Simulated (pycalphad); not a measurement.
## Freezing of Zn-Sn-Al alloys with rising Sn

All values are pycalphad results on the COST 507 light-alloy database (1999) (1 atm), not direct measurements. These are 1990s assessments: newer ones move some temperatures and phases. Phase fractions are per mole of atoms.

Scheil-Gulliver runs (no diffusion in the solid, steps of 2 K) beside full equilibrium.

```tsv
alloy	liquidus (K)	Scheil, half solid (K)	Scheil, 80 % solid (K)	Scheil, invariant end (K)	liquid left at that end	equilibrium solidus (K)
Zn-0.32Sn-85.2Al (at.%)	880	857	810	471	0.00	471
Zn-0.65Sn-85.2Al (at.%)	880	855	806	471	0.01	471
Zn-0.97Sn-85.2Al (at.%)	879	854	802	471	0.01	471
Zn-1.3Sn-85.2Al (at.%)	879	853	799	471	0.01	471
Zn-3.9Sn-85.2Al (at.%)	876	847	781	471	0.04	471
Zn-5.2Sn-85.2Al (at.%)	875	845	778	471	0.06	471
```
